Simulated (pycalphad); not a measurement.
An equivalent pycalphad script:

```python
from pycalphad import Database, equilibrium, calculate, variables as v
import numpy as np
db = Database('COST507.tdb')
comps = ['SN', 'AL', 'VA']
phases = ['BCT_A5', 'FCC_A1', 'LIQUID']
eq = equilibrium(db, comps, phases, {v.X('AL'): 0.408, v.T: np.arange(1600, 349, -40), v.P: 101325, v.N: 1}, output=['HM', 'SM'])
```

Computed with pycalphad from the COST 507 light-alloy database (1999), at 1 atm. These are 1990s assessments: newer ones move some temperatures and phases. Amounts are mole fractions of atoms.

Results at three of the temperatures:

```
T = 1320.00 K, P = 101325 Pa, N = 1 mol of atoms
G = -95488 J/mol, H = 42021 J/mol, S = 104.17 J/(mol K)  (SER reference)
chemical potentials (J/mol): Sn -110538, Al -73652
phase             fraction      x(Sn)      x(Al)
LIQUID              1.0000     0.5920     0.4080
```

```
T = 1200.00 K, P = 101325 Pa, N = 1 mol of atoms
G = -83155 J/mol, H = 38446 J/mol, S = 101.33 J/(mol K)  (SER reference)
chemical potentials (J/mol): Sn -97177, Al -62809
phase             fraction      x(Sn)      x(Al)
LIQUID              1.0000     0.5920     0.4080
```

```
T = 800.00 K, P = 101325 Pa, N = 1 mol of atoms
G = -44905 J/mol, H = 24529 J/mol, S = 86.79 J/(mol K)  (SER reference)
chemical potentials (J/mol): Sn -55051, Al -30183
phase             fraction      x(Sn)      x(Al)
LIQUID              0.8852     0.6686     0.3314
FCC_A1              0.1148     0.0015     0.9985
```

Changes of the phase set, refined by bisection:

| T (K) | phases above | phases below |
|---|---|---|
| 824.1 | LIQUID | FCC_A1 + LIQUID |
| 502 ± 1 | FCC_A1 + LIQUID | BCT_A5 + FCC_A1 |

FCC_A1 is fcc; BCT_A5 is bct (Sn).
